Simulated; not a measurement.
# Screening in BaNaBiWO6 (F-43m), part 2 of 2

Wanted: ε∞ of BaNaBiWO6 (F-43m) from perturbation theory, a sum over states and the RPA step of G0W0, with cost.

Linear response on PBE, plane waves, PAW. Known limits of the many-body steps: not at the basis limit; no spin-orbit coupling.

So far. Step 2 (Response to a homogeneous field): One over ε∞ averages 0.18, somewhat under the quarter of exact exchange in PBE0. Step 3 (Independent-particle spectrum): The sum gives ε∞ = 6.01 without local fields.

## (4) RPA screening from the G0W0 run

Now the one-shot GW correction: screening in the RPA, then the self-energy of the levels asked for. This step takes PAW set soft_1 files.

This step: G0W0 on PBE, plane waves, PAW; PAW set soft_1.

input.yaml reads:

```yaml
crystal:
  lattice:
    - [0.0, 4.28260784, 4.28260784]
    - [4.28260784, 0.0, 4.28260784]
    - [4.28260784, 4.28260784, 0.0]
  atoms:
    - { symbol: Na, position: [0.75, 0.75, 0.75] }
    - { symbol: Ba, position: [0.25, 0.25, 0.25] }
    - { symbol: Bi, position: [0.0, 0.0, 0.0] }
    - { symbol: W, position: [0.5, 0.5, 0.5] }
    - { symbol: O, position: [0.7261785325, 0.2738214675, 0.2738214675] }
    - { symbol: O, position: [0.2738214675, 0.7261785325, 0.7261785325] }
    - { symbol: O, position: [0.7261785325, 0.7261785325, 0.2738214675] }
    - { symbol: O, position: [0.2738214675, 0.2738214675, 0.7261785325] }
    - { symbol: O, position: [0.2738214675, 0.7261785325, 0.2738214675] }
    - { symbol: O, position: [0.7261785325, 0.2738214675, 0.7261785325] }
kpoints:
  mp_grid: { grid: [4, 4, 4] }
hamiltonian:
  xc: pbe
  pseudopotentials: { kind: paw, paw: { folder: soft_1 } }
scf:
  occupations: { method: fixed }
gw:
  n_empty_bands: 861
  ecut_chi: 180.0
  qp_bands: [v3, c3]
  qp_kpoints: band_edges
  screening: { model: contour_deformation }
```

Command:

```console
> dft run input.yaml --threads 2 --pin off --max-ram 92160MiB --backend cuda --events-out ev --progress --plain --runs-dir out --devices 1 --max-vram 13GiB
```

Numbers of over 12 decimals in the logs are rounded to 6 here.

Log:

```text
GPUs: using 1 of 1 available (devices: 1).
[...]
GPU FFT provider: cuFFT
GPU libraries: cuBLAS 13.8.2, cuFFT 12.4.0, cuSOLVER 12.3.4
Crystal: 10 atoms, lattice volume = 157.092 Å³
Basis set: ecut = 420 eV, 3119 PW (Γ)
Bands: 52, of which v1, the nominal top of the filled ones, is band 42 counted from 1 (41 counted from 0)
Symmetry: 24 space group operations
[...]
k-points: 8 of 64 (time reversal used)
[...]
1    41      7.4062   -25.5736     4.6638   -20.3767  0.7050     6.8668     6.8730  root
[...]
7    42      7.4230   -25.6693     3.2945   -21.8881  0.7371     6.9323     6.9364  root
     7    43     10.8447   -14.5387    -4.4629   -19.5936  0.7600    11.4421    11.4366  root
     7    44     11.0259   -15.5334    -4.4494   -20.6146  0.7513    11.6643    11.6577  root
     7    45     11.5072   -16.6985    -4.7190   -22.1296  0.7348    12.2294    12.2192  root
[key lines of the parts left out:]
SCF converged after 11 iterations
Free energy (F): -33631.451809 eV
Fermi energy:    8.341269 eV
```

The job ended after 56 s (1 × NVIDIA H100 80GB HBM3 (shared by 6 runs) with 2 threads of AMD EPYC 7R13 (Zen 3), shared host; peak memory 2.8 GiB; 86 s of CPU time).

Numbers from this step:

```
bands summed                                 : 903
RPA ε∞ on this mesh (eigenvalues)            : 5.481, 5.481, 5.481
plane waves in the screening matrix          : 869
G0W0 gap on the mesh                         : 2.951 eV
k of the valence top                         : 0, 0, -0.5
k of the conduction bottom                   : 0, 0, -0.5
starting gap on the mesh                     : 2.013 eV
least direct G0W0 gap on the computed points : 2.951 eV
```

The gap on the mesh goes from 2.01 eV to 2.95 eV, a correction of +0.94 eV. Between the two edge states, bare exchange in place of the xc potential would open the gap by 7.83 eV, and correlation takes back 6.89 eV.

Mean over the mesh in bins of 0.25 1/Å. Static inverse dielectric function, diagonal against length of q+G:

length of q+G (Å⁻¹), static inverse dielectric function, diagonal and a bar from the least value:
```
     0.34      0.227 
     0.58      0.283 ##
     0.78      0.336 ####
     1.02      0.405 #######
     1.28      0.479 ##########
     1.51      0.542 #############
     1.76      0.604 ###############
     2.01      0.657 #################
     2.25      0.702 ###################
     2.50      0.745 #####################
     2.76      0.782 ######################
     2.99      0.810 #######################
     3.23      0.836 ########################
     3.49      0.858 #########################
     3.74      0.877 ##########################
     4.00      0.893 ##########################
     4.25      0.907 ###########################
     4.51      0.919 ############################
     4.75      0.930 ############################
     5.01      0.939 ############################
     5.26      0.948 #############################
     5.51      0.956 #############################
     5.75      0.962 #############################
     6.00      0.968 #############################
     6.26      0.973 ##############################
     6.51      0.977 ##############################
     6.76      0.981 ##############################
```

## (5) The values together

Times are wall times on 1 × NVIDIA H100 80GB HBM3 (shared by 6 runs) with 2 threads of AMD EPYC 7R13 (Zen 3), shared host, good to a factor of about two.

| method | mesh | ε∞, low | middle | high | mean | time |
| --- | --- | --- | --- | --- | --- | --- |
| perturbation theory (local fields and xc kernel) | 4×4×4 (response on 216 points) | 5.69 | 5.69 | 5.69 | 5.69 | 47 s |
| sum over states (no local fields) | 6×6×6 | 6.01 | 6.01 | 6.01 | 6.01 | 31 s |
| RPA with local fields, on the GW mesh | 4×4×4 | 5.48 | 5.48 | 5.48 | 5.48 | 56 s |

## (6) Results

```json
{
 "perturbation theory (local fields and xc kernel)": "5.69, 5.69, 5.69",
 "sum over states (no local fields)": "6.01, 6.01, 6.01",
 "RPA with local fields, on the GW mesh": "5.48, 5.48, 5.48"
}
```

**Reading.** Mean Born effective charge: Na1 1.24, Ba2 2.77, Bi3 6.05, W4 9.17, O5 -3.20 e. Distinct peaks of the ε₂, xx=yy=zz stand at 4.3, 7.2 and 17.6 eV; the one at 4.3 eV is strongest. Distinct peaks of the loss function, xx=yy=zz stand at 12.9, 15.0 and 22.3 eV; the one at 22.3 eV is strongest. The sum without local fields gives 6.01 in the mean against 5.69 by perturbation theory; local fields lower ε∞ and the xc kernel gives part of it back, though the sum also carries the error of its own mesh. The RPA values on the 4×4×4 mesh average 0.96 times those of perturbation theory (means 5.48 and 5.69). Without the xc kernel RPA should lie a little lower, as the mean does. Ions are clamped, so the lattice part of the static constant is not in these numbers.

[Paths, hosts, dates, memory and timing lines, banners, echoed tables and standing remarks are left out of the program output.]

[Logs are printed without paths, hosts, clocks, repeated set-up lines and the standing remarks that a program may print on its own settings, such as how far it seeks lower states.]

[Runs of the session that timed out or met a known fault of the program may be left out.]

[Cells called generated may have been cut or substituted from an entry of the Crystallography Open Database or the Materials Project.]

[Hosts, paths, dates, database ids (printed as entryN), source tags and the programs' standing remarks are cut or masked in the printed files.]
